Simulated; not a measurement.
# Random alloy of the wurtzite AlN-BN line, x = 0.2222 (72 atoms) under strain: runs compared

Aim: relax random alloy of the wurtzite AlN-BN line, x = 0.2222 (72 atoms), then change its volume and shape to read moduli from the stress.

Computed with an electronic-structure code: Kohn-Sham DFT, PBE, PAW (set soft_2), plane waves.

## Step 1: The cell as built

The cell holds 72 atoms: 28 Al, 36 N and 8 B. Its edges and angles: a = 9.010 Å, b = 9.010 Å, c = 9.689 Å, α = 90.0°, β = 90.0°, γ = 120.0°. It derives from AlN (wurtzite AlN-BN) and BN, repeated 3×3×2. Wurtzite AlN-BN: 72 atoms, 8 of 36 Al sites given to B at random, cell and internal coordinates interpolated linearly between the end members (Vegard's rule); not relaxed, displaced by a Gaussian of 0.02 Å. Lattice constants are starting values near those of PBE.

Limits known from the start: Sampling is at Γ alone.

## Step 2: The reference run

The reference is a single point at the end of the relaxation.

Every strained cell starts from the geometry of this run, and its atoms are relaxed with the cell held.

Its input, with most atom lines left out:

```yaml
crystal:
  lattice:
    - [9.16253, 0.08894, -0.08225]
    - [-4.50424, 7.83723, -0.01102]
    - [-0.08844, -0.06475, 9.62584]
  atoms:
    - { symbol: Al, position: [0.98503, 0.99692, 0.00333] }
    - { symbol: "N", position: [0.11575, 0.22233, 0.0608] }
    - { symbol: Al, position: [0.1093, 0.21534, 0.25796] }
    - { symbol: "N", position: [0.00503, 0.98574, 0.31037] }
    - { symbol: Al, position: [0.99637, 0.99447, 0.5076] }
    - { symbol: "N", position: [0.09822, 0.23443, 0.54922] }
    - { symbol: Al, position: [0.10285, 0.22126, 0.74648] }
    [... atom lines 8 to 72 left out ...]
kpoints:
  mp_grid: { grid: [1, 1, 1] }
hamiltonian:
  xc: pbe
scf:
  occupations: { method: fixed }
output:
  forces: true
  stress: true
  populations: true
  dos:
    method: { smearing: { sigma: 0.08 } }
    de: 0.1
    projected: { site_lists: { Al: [Al], B: [B], "N": ["N"] } }
  eigenvalues: true
  write_density: true
  write_potential: true
  volumetric_format: npy
```

```
free energy per atom   : -419.4643 eV/atom
r.m.s. force component : 0.00344 eV/Å
pressure               : 0.02346 GPa
```

Filled and empty levels are parted by 3.37 eV at Γ alone; the mesh holds the band edges only if they fold onto it, so the gap at this level can be narrower or closed, while semilocal functionals tend to narrow gaps against experiment.

## Step 3: The runs

Each row is one run, on 4 threads of Arm Neoverse V1, shared host. The free energy is the program's total, comparable only between runs with the same functional, potentials and atoms.

| run | atoms | outcome | ionic steps, all passes | free energy (eV) | time | host memory (GiB) |
| --- | --- | --- | --- | --- | --- | --- |
| Single point at the start | 72 | converged | - | -30188.046 | 3.9 s | 0.76 |
| Cell and atoms relaxed | 72 | converged | 16 | -30201.429 | 52 s | 0.78 |
| Single point at the relaxed geometry | 72 | converged | - | -30201.429 | 6.3 s | 0.80 |
| Volume -3 % | 72 | converged | 5 | -30201.010 | 22 s | 0.77 |
| Volume +3 % | 72 | converged | 5 | -30201.070 | 24 s | 0.83 |
| Volume -6 % | 72 | converged | 5 | -30199.697 | 21 s | 0.75 |
| Volume +6 % | 72 | converged | 8 | -30200.245 | 41 s | 0.85 |
| Volume -10 % | 72 | converged | 8 | -30196.473 | 36 s | 0.74 |
| Stretched by 1 % along x | 72 | converged | 5 | -30201.356 | 21 s | 0.81 |
| Compressed by 1 % along x | 72 | converged | 4 | -30201.347 | 18 s | 0.81 |
| Sheared by 2 % in xy | 72 | converged | 4 | -30201.314 | 18 s | 0.80 |

In some runs the program notes that the SCF threshold is loose for the stress.

## Step 4: Pressure against volume

Atoms are relaxed at each volume, in the scaled cell.

| volume change (%) | volume (Å³/atom) | energy change (meV/atom) | pressure (GPa) | largest move on relaxing (Å) | bonds | gap (eV) |
| --- | --- | --- | --- | --- | --- | --- |
| -10 | 8.687 | 68.83 | 23.59 | 0.59 | 143 | 4.03 |
| -6 | 9.073 | 24.05 | 13.92 | 0.15 | 142 | 3.58 |
| -3 | 9.363 | 5.81 | 6.51 | 0.06 | 142 | 3.45 |
| +0 | 9.653 | 0.00 | 0.02 | - | 142 | 3.37 |
| +3 | 9.942 | 4.98 | -5.47 | 0.07 | 142 | 3.32 |
| +6 | 10.232 | 16.43 | -9.02 | 0.45 | 141 | 3.21 |

## Step 5: Uniaxial strain and shear

Stress (GPa, compression positive) less that of the relaxed cell, atoms relaxed:

| strain | xx | yy | zz | xy | energy change (meV/atom) |
| --- | --- | --- | --- | --- | --- |
| stretched by 1 % along x | -3.487 | -1.166 | -1.032 | 0.122 | 1.01 |
| compressed by 1 % along x | 3.725 | 1.234 | 1.115 | -0.110 | 1.13 |
| sheared by 2 % in xy | 0.202 | 0.395 | 0.060 | -2.572 | 1.59 |

## Step 6: What came out

The bulk modulus, from the slope of pressure against ln V over the three points nearest the relaxed volume, is 200 GPa; between neighbouring points the slope runs 222, 236, 213, 186 and 124 GPa from the smallest volume up, without a steady fall, so no pressure derivative is given. The count of bonds runs from 141 to 143 over the series, so at some points contacts cross the cutoffs. At -10 % some atom moved by over 0.5 Å on relaxing, so that point may sit in another local minimum. The gap goes from 4.03 eV at the smallest volume to 3.21 eV at the largest, -4.6 eV per unit of ln V by a straight line, on the run's k-points. In the Cartesian axes of the cell, finite differences give C11 = 361, C12 = 120, C13 = 107 and C66 = 129 GPa (the shear of 2 % is the engineering strain, εxy = 0.01). The mean of C11, C12 and C13, which equals the bulk modulus in a cubic or isotropic solid, is 196 GPa: it agrees with the bulk modulus within 10 %.

**Limits.** Strains are finite and relaxations stop at the force tolerance of the input, which can leave moduli too stiff; they are those of a static cell at zero temperature. Volumes are changed with the cell's shape held, so in an anisotropic solid the modulus lies over the one under free hydrostatic load. The program notes that the SCF threshold of the relaxations is loose for the stress. The host structure and its lattice constant were typed by rule, without a check against the phase diagram.

The DFT runs together took 4.4 min of wall time.

[Logs are printed without paths, hosts, clocks, repeated set-up lines and the standing remarks that a program may print on its own settings, such as how far it seeks lower states.]

[Hosts, paths, dates, database ids (printed as entryN), source tags and the programs' standing remarks are cut or masked in the printed files.]
